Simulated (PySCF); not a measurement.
Gas-phase reaction: 3 GaCl3 + GaH2Cl = 2 HCl + 4 GaCl2

Method: PySCF energies plus ideal-gas RRHO corrections (1 bar). † marks an energy on the PBE0/def2-TZVP geometry and frequencies; other levels use their own. MP2 and CCSD(T) freeze the core. 6-31G* has spherical d functions here. Open shells (unrestricted): GaCl2 (multiplicity 2); the rest are closed-shell singlets. B3LYP is the form with VWN-RPA correlation. Ga: all electrons, no relativistic terms. GaH2Cl, GaCl2: computed as isolated molecules; such fragments, hydroxides, amides, oligomers or adducts are transient or little studied in the gas. MP2 isn't extrapolated to the basis-set limit. CCSD(T) isn't extrapolated to the basis-set limit.

```
level                ΔH°(298 K), kJ
-------------------  --------------
B3LYP/6-31G*                    519
B3LYP/def2-TZVP†                526
BLYP/def2-TZVP†                 479
CCSD(T)/def2-TZVPP†               ?
MP2/def2-SVP†                   653
MP2/def2-TZVPP†                 640
PBE/def2-TZVP†                  528
PBE0/def2-QZVP†                 558
PBE0/def2-SVP†                    ?
LDA/def2-TZVP†                    ?
ωB97M-V/def2-TZVP†                ?
```

Complete the blanks.


- CCSD(T)/def2-TZVPP†, ΔH°(298 K), kJ: 620
- PBE0/def2-SVP†, ΔH°(298 K), kJ: 586
- LDA/def2-TZVP†, ΔH°(298 K), kJ: 618
- ωB97M-V/def2-TZVP†, ΔH°(298 K), kJ: 600
